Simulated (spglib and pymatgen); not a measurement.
**Tb5(In2Pt)2 structure problem**

```cif
data_In8Pt4Tb10
_chemical_formula_sum 'Tb10 In8 Pt4'
_space_group_name_H-M_alt 'Pbam'
_space_group_IT_number 55
_space_group_name_Hall '-P 2 2ab'
_cell_length_a 8.08896
_cell_length_b 18.22926
_cell_length_c 3.64836
_cell_angle_alpha 90.000
_cell_angle_beta 90.000
_cell_angle_gamma 90.000
loop_
_atom_site_label
_atom_site_type_symbol
_atom_site_symmetry_multiplicity
_atom_site_Wyckoff_symbol
_atom_site_fract_x
_atom_site_fract_y
_atom_site_fract_z
_atom_site_occupancy
Tb1 Tb 4 g 0.11558 0.41552 0.00000 1
Tb2 Tb 4 g 0.24293 0.22026 0.00000 1
Tb3 Tb 2 a 0.00000 0.00000 0.00000 1
In1 In 4 h 0.42478 0.35120 0.50000 1
In2 In 4 h 0.29003 0.06804 0.50000 1
Pt1 Pt 4 h 0.02601 0.30382 0.50000 1
```

**Question.** Which lines does a powder of this crystal give with Cu Kα radiation (λ = 1.54184 Å)?

**Answer.** Simulated powder pattern, Cu Kα, λ = 1.54184 Å (kinematic, ideal powder, no thermal factors, no anomalous dispersion; the 30 strongest lines at most, above 1 %, up to 2θ = 90°):

```csv
2θ (°),d (Å),I/Imax (%),hkl
9.70,9.115,20,(020)
11.97,7.394,6.5,(110)
18.26,4.858,19,(130)
31.41,2.848,9.9,(041)
31.45,2.844,13,(160)
33.07,2.709,11,(201)
33.35,2.686,69,(141)
33.44,2.680,9.0,(211)
33.60,2.667,8.0,(310)
34.54,2.597,100,(221)
34.69,2.586,37,(320)
36.24,2.479,38,(170)
36.31,2.474,28,(231)
36.46,2.465,11,(330)
36.57,2.457,54,(151)
37.01,2.429,23,(260)
38.56,2.335,8.9,(061)
41.66,2.168,7.4,(350)
47.02,1.933,6.9,(081)
48.87,1.864,6.7,(351)
49.30,1.848,9.2,(440)
50.00,1.824,27,(002)
57.67,1.599,12,(1 10 1)
58.78,1.571,9.9,(381)
62.29,1.491,13,(322)
63.07,1.474,13,(511)
63.30,1.469,15,(172)
63.81,1.459,9.4,(262)
66.98,1.397,9.4,(481)
83.72,1.155,8.1,(223)
```

Coordinates from mp-1208691 of the Materials Project (computed, not measured). By spglib and pymatgen, symprec 0.01 Å.
